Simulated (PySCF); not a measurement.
Gas-phase reaction: P₂ + 2 H₂ ⇌ 2 PH₂

Energies from PySCF (xtb for GFN2), thermal terms from the rigid-rotor harmonic-oscillator model, ideal gas at 1 bar. † marks an energy on the PBE0/def2-TZVP geometry and frequencies; other levels use their own. MP2 freezes the core. 6-31G* has spherical d functions here. Open shells (unrestricted): PH₂ (multiplicity 2); the rest are closed-shell singlets. GFN2 has no spin-polarisation term. PH₂: computed as isolated molecules; such fragments, hydroxides, amides, oligomers or adducts are transient or little studied in the gas. MP2 isn't extrapolated to the basis-set limit.

PBE0/def2-QZVP† gives ΔH°(298 K) = 66 kJ.

Task: What do MP2/def2-TZVPP†, HF/6-31G*, GFN2-xTB give?

Result: MP2/def2-TZVPP†: 132 kJ; HF/6-31G*: -45 kJ; GFN2-xTB: 69 kJ. For scale, ΔH°(298 K) is 66 kJ at this level, 98 kJ at ωB97M-V/def2-TZVP†, and runs from -45 to 132 kJ over the 20 levels computed.
